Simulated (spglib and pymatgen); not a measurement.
# YbCdAu structure problem

```
CELL_PARAMETERS angstrom
      7.22995     0.00000     0.00000
      0.00000     4.43619     0.00000
      0.00000     0.00000     8.84048
ATOMIC_POSITIONS crystal
  Yb 0.45280 0.75000 0.18132
  Yb 0.54720 0.25000 0.81868
  Yb 0.04720 0.25000 0.68132
  Yb 0.95280 0.75000 0.31868
  Cd 0.64271 0.25000 0.44392
  Cd 0.35729 0.75000 0.55608
  Cd 0.85729 0.75000 0.94392
  Cd 0.14271 0.25000 0.05608
  Au 0.74099 0.25000 0.13130
  Au 0.25901 0.75000 0.86870
  Au 0.75901 0.75000 0.63130
  Au 0.24099 0.25000 0.36870
```

**Question.** Compute the reciprocal basis b1, b2, b3 (a_i·b_j = 2π δ_ij).

**Answer.** rows in 1/Å:
```
0.8690  0.0000  0.0000
0.0000  1.4163  0.0000
0.0000  0.0000  0.7107
```

Zone volume 0.8748 Å⁻³.

**Question.** Reduce the Γ-centred 4×6×4 Monkhorst–Pack mesh by symmetry and time reversal: how many points are left?

**Answer.** 36 of 96.

The structure is the DFT-relaxed one (GGA, GGA+U or r2SCAN) of Materials Project entry mp-11085. By spglib and pymatgen, symprec 0.01 Å.
